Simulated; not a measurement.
**GeRh$_{3}$ structure problem**

GeRh3: cubic, a = 6.1258 Å, b = 6.1258 Å, c = 6.1258 Å, α = 90.00°, β = 90.00°, γ = 90.00°.

Give the spacings of the planes (-2 1 2) and (3 3 -1) and the angle between them.

d(-2 1 2) = 2.042 Å, d(3 3 -1) = 1.405 Å, angle between normals 112.5°; both lie in the zone [-7 4 -9].

Compute d for (021) and (3 -1 3) and their interplanar angle.

d(021) = 2.740 Å, d(3 -1 3) = 1.405 Å, angle between normals 84.1°; both lie in the zone [7 3 -6].

Compute d for (2 2 -1) and (3 -2 3) and their interplanar angle.

d(2 2 -1) = 2.042 Å, d(3 -2 3) = 1.306 Å, angle between normals 94.1°; both lie in the zone [4 -9 -10].

Cell and atoms are relaxed ones (PBE, not spin-polarised, no dispersion term). The cell is a decorated prototype, which may or may not be a known phase. By spglib and pymatgen, symprec 0.01 Å.
